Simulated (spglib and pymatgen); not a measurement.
**TiCuSn in P6₃mc**

Space group P6₃mc (No. 186); a = 4.3890 Å, b = 4.3890 Å, c = 6.0058 Å, α = 90.00°, β = 90.00°, γ = 120.00°

```csv
atom,site,symmetry,x,y,z
Ti,2a,3m.,0.0000,0.0000,0.4986
Cu,2b,3m.,0.6667,0.3333,0.2798
Sn,2b,3m.,0.3333,0.6667,0.2435
```

**Question.** Decompose the zone-centre vibrations into irreducible representations and say which are IR or Raman active.

**Answer.** Point group 6mm, 6 atoms in the primitive cell, 18 modes. Γ = 3A1 + 3B1 + 3E1 + 3E2. Acoustic: A1 + E1. IR active: 2A1 + 2E1. Raman active: 2A1 + 2E1 + 3E2. Silent: 3B1. (Labels as in phonopy's character tables, standard setting.)

The structure is the DFT-relaxed one (GGA, GGA+U or r2SCAN) of Materials Project entry mp-19983. (spglib and pymatgen; tolerance 0.01 Å.)
